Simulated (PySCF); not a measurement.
Gas-phase reaction: 2 SiOF2 + O2 + N = Si2N + 4 FO

Method: PySCF energies plus ideal-gas RRHO corrections (1 bar). † marks an energy on the PBE0/def2-TZVP geometry and frequencies; other levels use their own. 6-31G* has spherical d functions here. Open shells (unrestricted): O2 (multiplicity 3), N (multiplicity 4), Si2N (multiplicity 2), FO (multiplicity 2); the rest are closed-shell singlets. Spin-orbit splitting is ignored; it lowers the true energy and changes the entropy of Si2N, FO. B3LYP is the form with VWN-RPA correlation. SiOF2: computed as isolated molecules; such fragments, hydroxides, amides, oligomers or adducts are transient or little studied in the gas.

```csv
level,"ΔH°(298 K), kJ"
B3LYP/6-31G*,1915
B3LYP/def2-TZVP†,2028
M06-2X/def2-TZVP†,2163
PBE/def2-SVP,1835
PBE/def2-TZVP†,[?]
PBE0/def2-QZVP†,2057
PBE0/def2-SVP†,1916
r2SCAN/def2-TZVP†,[?]
LDA/def2-TZVP†,[?]
ωB97M-V/def2-TZVP†,[?]
ωB97X-V/def2-TZVP†,2084
```

Fill in the missing entries.


- PBE/def2-TZVP†, ΔH°(298 K), kJ: 1940
- r2SCAN/def2-TZVP†, ΔH°(298 K), kJ: 2094
- LDA/def2-TZVP†, ΔH°(298 K), kJ: 2056
- ωB97M-V/def2-TZVP†, ΔH°(298 K), kJ: 2093
